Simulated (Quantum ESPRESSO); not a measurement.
```yaml
crystal:
  lattice:
    - [0.00000, 6.22775, 6.22775]
    - [6.22775, 0.00000, 6.22775]
    - [6.22775, 6.22775, 0.00000]
  atoms:
    - { symbol: Cs, position: [0.75000, 0.75000, 0.75000] }
    - { symbol: Cs, position: [0.25000, 0.25000, 0.25000] }
    - { symbol: Cs, position: [0.50000, 0.50000, 0.50000] }
    - { symbol: Y, position: [0.00000, 0.00000, 0.00000] }
    - { symbol: Br, position: [0.77506, 0.22494, 0.22494] }
    - { symbol: Br, position: [0.22494, 0.77506, 0.77506] }
    - { symbol: Br, position: [0.22494, 0.77506, 0.22494] }
    - { symbol: Br, position: [0.77506, 0.22494, 0.77506] }
    - { symbol: Br, position: [0.22494, 0.22494, 0.77506] }
    - { symbol: Br, position: [0.77506, 0.77506, 0.22494] }
```
Geometry: a computed entry of the Materials Project; it was not checked against measured cells. It is Cs3YBr6 in Fm-3m; whether this form has been observed was not checked. Stability against distortions was not tested. The run has no spin polarisation.

A lattice sum over point charges, one formal value an element (Cs +1, Y +3, Br -1), with no Sternheimer factor, costs far less than a self-consistent run. Taken along the main axis of each site's self-consistent tensor, it gives:

```
site                          V along that axis, point charges (a.u.)
----------------------------  ---------------------------------------
Br (atoms 5, 6, 7, 8, 9, 10)                                    0.034
```

**Question.** How do the values of the PAW reconstruction of the field gradient on a scalar-relativistic PBE ground state (a modified build of Quantum ESPRESSO, JTH datasets) compare?

**Answer.** 
```tsv
site	Vzz, PAW (a.u.)	PAW over point charges
Br	0.754	22
```
  Cores are frozen. Against all-electron runs on small test molecules, this scheme's |Vzz| missed by −5 % on Br.
